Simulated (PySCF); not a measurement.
Gas-phase reaction: 2 SiH2Cl + 2 SiH2 ⇌ 2 SiHCl + Si2H6

Computed with PySCF and rigid-rotor harmonic-oscillator thermochemistry at 1 bar. † marks an energy on the PBE0/def2-TZVP geometry and frequencies. MP2 and CCSD(T) freeze the core. Open shells (unrestricted): SiH2Cl (multiplicity 2); the rest are closed-shell singlets. SiH2Cl, SiHCl: computed as isolated molecules; such fragments, hydroxides, amides, oligomers or adducts are transient or little studied in the gas. MP2 isn't extrapolated to the basis-set limit. CCSD(T) isn't extrapolated to the basis-set limit.

ωB97M-V/def2-TZVP† gives ΔH°(298 K) = -409 kJ.

What do CCSD(T)/def2-SVP†, r2SCAN/def2-TZVP†, MP2/def2-SVP† give?

CCSD(T)/def2-SVP†: -380 kJ; r2SCAN/def2-TZVP†: -385 kJ; MP2/def2-SVP†: -381 kJ. For scale, ΔH°(298 K) is -409 kJ at this level, -408 kJ at ωB97X-V/def2-TZVP†, and runs from -444 to -298 kJ over the 19 levels computed.
